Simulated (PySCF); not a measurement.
Gas-phase reaction: 2 BH2F = BH + BH3 + F2

Computed with PySCF and rigid-rotor harmonic-oscillator thermochemistry at 1 bar. † marks an energy on the PBE0/def2-TZVP geometry and frequencies. All species are closed-shell singlets. BH2F: computed as isolated molecules; such fragments, hydroxides, amides, oligomers or adducts are transient or little studied in the gas.

PBE0/def2-QZVP† gives ΔH°(298 K) = 1187 kJ.

What do r2SCAN/def2-TZVP†, ωB97M-V/def2-TZVP†, LDA/def2-TZVP† give?

r2SCAN/def2-TZVP†: 1193 kJ; ωB97M-V/def2-TZVP†: 1169 kJ; LDA/def2-TZVP†: 1235 kJ. For scale, ΔH°(298 K) is 1187 kJ at this level, 1169 kJ at ωB97M-V/def2-TZVP†, and runs from 1101 to 1235 kJ over the 20 levels computed.
